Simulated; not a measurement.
# Zr2NO2 MXene monolayer in a perpendicular field

Aim: how the Zr2NO2 MXene monolayer screens a field along its normal, and what the field does to its bands. A positive field points along +c.

Program: an electronic-structure code. Level of theory: plane-wave DFT, PBE-D3(BJ), built-in PAW (set soft_1); PAW set soft_1. Results are calculated unless marked as measured.

Most raw output is cut from this account.

### Step 1. The structure

The cell holds 5 atoms: 2 O, 2 Zr and 1 N. Cell: a = 3.217 Å, b = 3.217 Å, c = 41.025 Å, α = 90.0°, β = 90.0°, γ = 120.0°. Vacuum lies along c.

### Step 2. Relaxing the slab

The starting cell is a guess, so the in-plane lattice and the atoms are relaxed first, with the slab cut off from its images along the normal.

input.yaml

```yaml
crystal:
  lattice:
    - [3.2175, 0.0, 0.0]
    - [-1.60875, 2.7864367367, 0.0]
    - [0.0, 0.0, 41.0246026426]
  atoms:
    - { symbol: O, position: [0.3333333333, 0.6666666667, 0.4387611053] }
    - { symbol: Zr, position: [0.6666666667, 0.3333333333, 0.4690541847], spin: 1.0 }
    - { symbol: "N", position: [0.0, 0.0, 0.5] }
    - { symbol: Zr, position: [0.3333333333, 0.6666666667, 0.5309458153], spin: 1.0 }
    - { symbol: O, position: [0.6666666667, 0.3333333333, 0.5612388947] }
  periodic: [true, true, false]
magnetization:
  spin_polarized: true
kpoints:
  mp_grid: { grid: [12, 12, 1] }
hamiltonian:
  xc: pbe
  dispersion: d3bj
  pseudopotentials: { kind: paw, paw: { folder: soft_1 } }
scf:
  occupations: { method: fermi_dirac, width: 0.05 }
  convergence: { dr2_threshold: 1.0e-09 }
relax:
  f_tol: 0.004
  max_steps: 90
  cell: {}
output:
  write_potential: true
  write_density: true
  volumetric_format: npy
```

Started as:

```sh
> dft run input.yaml --threads 2 --pin off --max-ram 3072MiB --backend cpu --events-out ev --progress --plain --runs-dir out
```

The job ended after 87 s (2 threads of Arm Neoverse V2, shared host; peak memory 0.78 GiB).

Step by step:

| step | energy less that of the first step (eV) | largest force component (eV/Å) | volume (Å³) |
| --- | --- | --- | --- |
| 1 | 0.0000 | 4.8364 | 367.80 |
| 2 | -0.7119 | 2.7516 | 374.82 |
| 3 | -0.9336 | 0.2671 | 383.32 |
| 4 | -0.9672 | 0.3300 | 372.14 |
| 5 | -0.9772 | 0.0129 | 373.63 |
| 6 | -0.9772 | 0.0229 | 373.76 |
| 7 | -0.9772 | 0.0015 | 373.73 |
| 8* | -0.9793 | 0.0013 | 373.73 |

Relaxation steps marked * repeat the geometry before them on a plane-wave basis chosen anew for their cell, so energy and pressure can jump there. Relaxation step 6 was tried and not accepted.

The run keeps the 12 symmetry operations that it works with, so distortions that break them were not tested.

| cell as run | before | after | change |
| --- | --- | --- | --- |
| a (Å) | 3.217 | 3.243 | +0.8 % |
| b (Å) | 3.217 | 3.243 | +0.8 % |

The atoms that moved most (Å, along periodic axes as changes of fractional coordinates times the final cell, across vacuum about the mean position):

| atom | dx | dy | dz | length |
| --- | --- | --- | --- | --- |
| O5 | 0.000 | 0.000 | -0.182 | 0.182 |
| O1 | 0.000 | 0.000 | 0.182 | 0.182 |
| Zr2 | 0.000 | 0.000 | -0.082 | 0.082 |
| Zr4 | 0.000 | 0.000 | 0.082 | 0.082 |

The relaxed structure:

```xyz
5
Lattice="3.2433 0.0000 0.0000 -1.6217 2.8088 0.0000 0.0000 0.0000 41.0246" Properties=species:S:1:pos:R:3
O     0.0000    1.8725   18.1820
Zr    1.6217    0.9363   19.1608
N     0.0000    0.0000   20.5123
Zr    0.0000    1.8725   21.8638
O     1.6217    0.9363   22.8426
```

This step gave:

- energy at zero smearing: -9895.3977 eV

The lattice constant a goes from 3.217 to 3.243 Å.

### Step 3. Atoms held, field 0

A sawtooth potential applies the field, turning back in the middle of the vacuum. With the dipole correction the typed value is the field outside the slab. The induced dipole is small, so the SCF threshold is tight.

The cell differs from the one that the last finished run ended in (c 41.025 → 22.661 Å).

input.yaml

```yaml
crystal:
  lattice:
    - [3.2433278368, 0.0, 0.0]
    - [-1.6216639184, 2.8088042995, 0.0]
    - [0.0, 0.0, 22.660554201]
  atoms:
    - { symbol: O, position: [0.3333333333, 0.6666666667, 0.3971659263] }
    - { symbol: Zr, position: [0.6666666667, 0.3333333333, 0.4403610177] }
    - { symbol: "N", position: [0.0, 0.0, 0.5] }
    - { symbol: Zr, position: [0.3333333333, 0.6666666667, 0.5596389823] }
    - { symbol: O, position: [0.6666666667, 0.3333333333, 0.6028340737] }
kpoints:
  mp_grid: { grid: [18, 18, 1] }
  band_path:
    path: [[0, 0, 0], [0.5, 0, 0], [0.33333333, 0.33333333, 0], [0, 0, 0]]
    npoints: 16
hamiltonian:
  xc: pbe
  dispersion: d3bj
  pseudopotentials: { kind: paw, paw: { folder: soft_1 } }
scf:
  occupations: { method: fermi_dirac, width: 0.02585 }
  convergence: { dr2_threshold: 1.0e-10 }
efield:
  axis: 3
  dipole_correction: true
  ramp_position: 0.97
  ramp_width: 0.06
  amplitude: 0
output:
  dos: { projected: true, e_range: [-6, 5] }
  write_potential: true
  write_density: true
  volumetric_format: npy
  elf: true
```

It took 17 s on 2 threads; peak memory 0.53 GiB; 33 s of CPU time.

Numbers from this step:

| Item | Value |
| --- | --- |
| energy at zero smearing | -9895.4029 eV |
| work function, upper face | 4.747 eV |
| dipole along the normal | 8.77e-7 e·Å |

Running mean over a fixed 2.7 Å (it still follows the layers) of the planar mean; the ramp of the sawtooth is left out. The electron's electrostatic potential energy less the Fermi level by z:

| z (Å) | electron's electrostatic potential energy less the Fermi level (eV) |
| --- | --- |
| 3.0 | 4.75 |
| 3.5 | 4.75 |
| 4.0 | 4.75 |
| 4.5 | 4.75 |
| 5.0 | 4.75 |
| 5.5 | 4.75 |
| 6.0 | 4.74 |
| 6.5 | 4.70 |
| 7.0 | 4.48 |
| 7.5 | 3.22 |
| 8.0 | 0.463 |
| 8.5 | -3.39 |
| 9.0 | -7.46 |
| 9.5 | -10.3 |
| 10.0 | -11.9 |
| 10.5 | -12.0 |
| 11.0 | -11.5 |
| 11.5 | -11.4 |
| 12.0 | -11.8 |
| 12.5 | -12.1 |
| 13.0 | -10.9 |
| 13.5 | -8.55 |
| 14.0 | -4.74 |
| 14.5 | -0.697 |
| 15.0 | 2.49 |
| 15.5 | 4.24 |
| 16.0 | 4.67 |
| 16.5 | 4.73 |
| 17.0 | 4.74 |
| 17.5 | 4.75 |
| 18.0 | 4.75 |
| 18.5 | 4.75 |
| 19.0 | 4.75 |
| 19.5 | 4.75 |

The density of states has structure finer than the step of the table below, so its rows give means over 0.25 eV, whole bins alone (the curve runs from -6 to 1.99 eV). Peaks (eV: height): -5.670: 17.6, -5.340: 15.5, -5.010: 8.57, -4.620: 20.8, -4.510: 9.51, -4.100: 9.70, -3.680: 13.0.

Density of states against energy, zero at the Fermi level; means over each step:

| energy (eV) | density of states (states/eV a cell) |
| --- | --- |
| -5.75 | 6.98 |
| -5.50 | 7.91 |
| -5.25 | 6.74 |
| -5.00 | 3.68 |
| -4.75 | 3.63 |
| -4.50 | 5.55 |
| -4.25 | 4.66 |
| -4.00 | 4.27 |
| -3.75 | 6.54 |
| -3.50 | 2.08 |
| -3.25 | 2.11 |
| -3.00 | 0.0574 |
| -2.75 | 0 |
| -2.50 | 0 |
| -2.25 | 0 |
| -2.00 | 0 |
| -1.75 | 0 |
| -1.50 | 0 |
| -1.25 | 0 |
| -1.00 | 0 |
| -0.75 | 0.0113 |
| -0.50 | 1.38 |
| -0.25 | 1.71 |
| 0.00 | 2.25 |
| 0.25 | 1.50 |
| 0.50 | 1.13 |
| 0.75 | 1.15 |
| 1.00 | 1.40 |
| 1.25 | 1.99 |
| 1.50 | 1.93 |
| 1.75 | 3.29 |

Projected DOS per atom over height of the atomic layer and energy from the Fermi level. Layers: O Zr N Zr O from below.

Ten even steps from '_' (0.00 states/eV) to '@' (2.12 states/eV), each cell a mean:
```
__**..**__
__--..--__
__::__::__
__::__::__
__::__::__
__--__--__
__::__::__
__________
__________
__________
__________
__________
__________
__________
::__--__::
++..@@..++
++..**..++
%%..==..%%
##..__..##
**::::::**
@@**%%**@@
%%==++==%%
```
Columns: height of the atomic layer (Å) from 9 to 13.7 (not evenly spaced); rows upwards: energy from the Fermi level (eV) from -5.96 to 1.96.

The electronic bands at the labelled points (eV, zero at the Fermi level):

| point | band 17 | band 18 | band 19 | band 20 | band 21 | band 22 | band 23 | band 24 |
| --- | --- | --- | --- | --- | --- | --- | --- | --- |
| Γ | -5.37 | -3.53 | -3.07 | -3.07 | 0.46 | 0.46 | 0.78 | 2.07 |
| halfway | -5.15 | -4.37 | -3.77 | -3.43 | -0.29 | 1.51 | 1.68 | 2.43 |
| M | -4.61 | -4.56 | -3.68 | -3.66 | -0.62 | 1.83 | 2.71 | 3.05 |
| halfway | -4.70 | -4.48 | -4.21 | -3.66 | 0.05 | 1.91 | 2.12 | 2.38 |
| K | -4.60 | -4.60 | -4.12 | -4.12 | 0.89 | 1.50 | 1.50 | 2.55 |
| halfway | -5.00 | -4.29 | -4.17 | -3.46 | 0.11 | 0.93 | 2.18 | 2.50 |
| Γ | -5.37 | -3.53 | -3.07 | -3.07 | 0.46 | 0.46 | 0.78 | 2.07 |

Electrostatic potential energy in the ca plane at fractional y = 0.333, with atoms of Zr and O within 0.2 Å of it. With pseudopotentials it is smooth inside the atoms' cores, unlike the true potential.

Ten even steps from '0' (-46 eV) to '9' (6 eV), each cell a mean:
```
99999999999999999999874224788887877999999999
99999999999999999999850000588888622599999999
99999999999999999999840000378998500389999999
99999999999999999999851001588888732599999999
99999999999999999999975335788877778999999999
99999999999999999999988778888765678999999999
99999999999999999999998888888754578999999999
99999999999999999999988778888766688999999999
```
Columns run along c (16.0 Å, from fractional 0.07 to 0.77 of the cell; values clipped at the 3rd and 97th percentile), rows up along a (3.2 Å). Atoms in or near the plane, at fractional coordinates: Zr at (0.44, 0.67), O at (0.60, 0.67).

ELF in the ca plane at fractional y = 0.333, with atoms of Zr and O within 0.2 Å of it. It is the smooth field of the valence electrons, not physical close to the nuclei.

Ten even steps from '0' (0.00) to '9' (0.82), each cell a mean:
```
00000000000000000011114774233211479863100000
00000000000000000000049888412114888996200000
00000000000000000000169448611126966996310000
00000000000000000000038888412114899985200000
00000000000000000012223664233211368863100000
00000000000000000125653112475223212210000000
00000000000000000136775213686235310000000000
00000000000000000124652112465222213320000000
```
Columns run along c (16.0 Å, from fractional 0.07 to 0.77 of the cell), rows up along a (3.2 Å). Atoms in or near the plane, at fractional coordinates: Zr at (0.44, 0.67), O at (0.60, 0.67).

Valence density in the ca plane at fractional y = 0.333, with atoms of Zr and O within 0.2 Å of it. It is the smooth field of the valence electrons, not physical close to the nuclei.

Ten steps, logarithmic in the rise over the least value, from '0' (0.0 e/Å³) to '9' (6.6 e/Å³), each cell a mean:
```
00000000000000001246665333233555420000000000
00000000000000001268887422224788631000000000
00000000000000001368887522235899731000000000
00000000000000001258887422224688631000000000
00000000000000001245664333333455310000000000
00000000000000012343333344444432100000000000
00000000000000012443323444455421100000000000
00000000000000012333333344344432100000000000
```
Columns run along c (16.0 Å, from fractional 0.12 to 0.82 of the cell), rows up along a (3.2 Å). Atoms in or near the plane, at fractional coordinates: Zr at (0.44, 0.67), O at (0.60, 0.67).

The work function of the upper face is 4.75 eV.

### Step 4. Single point, field 0.1 V/Å

Edit input.yaml of step 3 so:

```diff
@@ -26,7 +26,6 @@
   dipole_correction: true
-  ramp_position: 0.97
-  ramp_width: 0.06
-  amplitude: 0
+  ramp_position: 0.9325
+  ramp_width: 0.1349
+  amplitude: 0.1
 output:
-  dos: { projected: true, e_range: [-6, 5] }
   write_potential: true
@@ -34,2 +33 @@
   volumetric_format: npy
-  elf: true
```

The job ended after 17 s (2 threads; peak memory 0.5 GiB; 33 s of CPU time).

The dipole is 0.0284 e·Å.

### Step 5. Atoms held, field -0.1 V/Å

Edit input.yaml of step 4 so:

```diff
@@ -28,3 +28,3 @@
   ramp_width: 0.1349
-  amplitude: 0.1
+  amplitude: -0.1
 output:
```

Wall time 17 s (2 threads); peak memory 0.5 GiB.

The dipole is -0.0284 e·Å.

### Step 6. Response, atoms held

This step: plane-wave DFT, PBE-D3(BJ), built-in PAW (set soft_1); response to a field along the normal, atoms held; PAW set soft_1.

The dipoles give the slope, and the difference of two potentials shows where the field is screened.

This step gave:

```
equivalent conductor thickness p/(ε₀AE) : 5.648 Å
distance between the outer atoms        : 4.661 Å
```

Table of dipole of the cell by applied field:

| applied field (V/Å) | dipole of the cell (e·Å) |
| --- | --- |
| -0.1000 | -0.0284 |
| 0.0000 | 8.8e-7 |
| 0.1000 | 0.0284 |

Local field over the applied field, running mean. From the potentials at -0.1 and 0.1 V/Å; running mean over 2.5 Å. Local field over applied field against z:

z (Å), local field over applied field and a bar:
```
      4.5      1.000 ##############################
      5.0      0.999 ##############################
      5.5      0.998 ##############################
      6.0      0.991 ##############################
      6.5      0.972 #############################
      7.0      0.919 ###########################
      7.5      0.809 ########################
      8.0      0.657 ###################
      8.5      0.482 ##############
      9.0      0.316 #########
      9.5      0.181 ####
     10.0      0.094 ##
     10.5      0.048 
     11.0      0.038 
     11.5      0.038 
     12.0      0.042 
     12.5      0.076 #
     13.0      0.148 ###
     13.5      0.269 #######
     14.0      0.427 ############
     14.5      0.602 ##################
     15.0      0.764 #######################
     15.5      0.890 ###########################
     16.0      0.960 #############################
     16.5      0.987 ##############################
     17.0      0.996 ##############################
     17.5      0.999 ##############################
     18.0      1.000 ##############################
     18.5      1.000 ##############################
```

Electrons, planar mean, per unit field. The induced electron density by z:

| z (Å) | induced electron density (e/Å³ per V/Å) |
| --- | --- |
| 4.11 | 2.1e-7 |
| 4.53 | 7.1e-7 |
| 4.96 | 2.2e-6 |
| 5.24 | 4.4e-6 |
| 5.67 | 1.4e-5 |
| 6.09 | 4.1e-5 |
| 6.51 | 1.2e-4 |
| 6.80 | 2.4e-4 |
| 7.22 | 6.2e-4 |
| 7.65 | 0.00149 |
| 8.07 | 0.00297 |
| 8.36 | 0.00362 |
| 8.78 | 0.00194 |
| 9.21 | 0.00204 |
| 9.63 | 2.0e-4 |
| 9.91 | -2.2e-5 |
| 10.34 | 1.2e-4 |
| 10.76 | 7.4e-4 |
| 11.19 | 4.4e-5 |
| 11.47 | -4.4e-5 |
| 11.90 | -7.4e-4 |
| 12.32 | -1.2e-4 |
| 12.75 | 2.2e-5 |
| 13.03 | -2.0e-4 |
| 13.45 | -0.00204 |
| 13.88 | -0.00194 |
| 14.30 | -0.00362 |
| 14.59 | -0.00297 |
| 15.01 | -0.00149 |
| 15.44 | -6.2e-4 |
| 15.86 | -2.4e-4 |
| 16.15 | -1.2e-4 |
| 16.57 | -4.1e-5 |
| 17.00 | -1.4e-5 |
| 17.42 | -4.4e-6 |
| 17.70 | -2.2e-6 |
| 18.13 | -7.1e-7 |
| 18.55 | -2.1e-7 |

By hand: between -0.1 and 0.1 V/Å the dipole changes by 0.05686 e·Å, a slope of 0.2843 e·Å²/V. A perfect conductor of thickness t has p = ε₀AEt, so t = 180.95 × 0.2843 / 9.110 = 5.65 Å (e/ε₀ = 180.95 V·Å, A in Å²).

The induced dipole is that of a conductor 5.65 Å thick.

### Step 7. What came out

```json
{
 "gap without field": "none",
 "work function, upper face": "4.75 eV",
 "equivalent conductor thickness, atoms held": "5.65 Å"
}
```

**Reading.** The induced dipole equals that of a perfect conductor 5.65 Å thick, while the outer atoms lie 4.66 Å apart. There is no gap over 0.03 eV, with or without the field. The first relaxation ran with spin and lost its moment, and the later runs have none; other magnetic states were not tried. Spin-orbit coupling is left out. The MXene's terminations sit over the metal atoms of its far layer; the site over carbon or nitrogen, which some compounds prefer, was not run.

[Logs are printed without paths, hosts, clocks, repeated set-up lines and the standing remarks that a program may print on its own settings, such as how far it seeks lower states.]

[Hosts, paths, dates, database ids (printed as entryN), source tags and the programs' standing remarks are cut or masked in the printed files.]

[Maps of the electrostatic potential energy from the program leave out the sawtooth potential of an applied field or a dipole correction, so their vacuum need not be flat; planar profiles and work functions include it.]

[The density of states shown here was stored with 400 of the rows of the run's finer table, so its peaks can read low, often by over a quarter, or be missed, and its means over a window can be off by a tenth or more.]
